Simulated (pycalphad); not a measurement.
An equivalent pycalphad script:

```python
from pycalphad import Database, equilibrium, calculate, variables as v
import numpy as np
db = Database('COST507.tdb')
comps = ['AL', 'FE', 'VA']
phases = ['AL13FE4', 'AL2FE', 'AL5FE2', 'AL5FE4', 'BCC_B2', 'FCC_A1', 'LIQUID']
eq = equilibrium(db, comps, phases, {v.X('FE'): 0.0708, v.T: np.arange(1850, 499, -25), v.P: 101325, v.N: 1}, output=['HM', 'SM'])
```

CALPHAD calculation (pycalphad, COST 507 light-alloy database (1999)), 1 atm. The database dates from 1999; later assessments differ in places, in temperatures and in the compounds included. Amounts are mole fractions of atoms. Diffusion is slow at the low end, where real alloys seldom reach equilibrium.

Results at three of the temperatures:

```
T = 1850.00 K, P = 101325 Pa, N = 1 mol of atoms
G = -121339 J/mol, H = 52729 J/mol, S = 94.09 J/(mol K)  (SER reference)
chemical potentials (J/mol): Al -115741, Fe -194804
phase             fraction      x(Al)      x(Fe)
LIQUID              1.0000     0.9292     0.0708
```

```
T = 1175.00 K, P = 101325 Pa, N = 1 mol of atoms
G = -62467 J/mol, H = 28974 J/mol, S = 77.82 J/(mol K)  (SER reference)
chemical potentials (J/mol): Al -56748, Fe -137532
phase             fraction      x(Al)      x(Fe)
LIQUID              0.9086     0.9462     0.0538
AL13FE4             0.0914     0.7598     0.2402
```

```
T = 525.00 K, P = 101325 Pa, N = 1 mol of atoms
G = -24384 J/mol, H = -2720 J/mol, S = 41.26 J/(mol K)  (SER reference)
chemical potentials (J/mol): Al -16634, Fe -126100
phase             fraction      x(Al)      x(Fe)
FCC_A1              0.6991     1.0000   1.37e-07
AL13FE4             0.3009     0.7647     0.2353
```

Changes of the phase set, refined by bisection:

```tsv
T (K)	phases above	phases below
1227.0	LIQUID	AL13FE4 + LIQUID
927.1	AL13FE4 + LIQUID	AL13FE4 + FCC_A1
```

Database names, with the compositions (at.%) that they take in these runs: AL13FE4: Al 76 Fe 24. FCC_A1 is fcc.
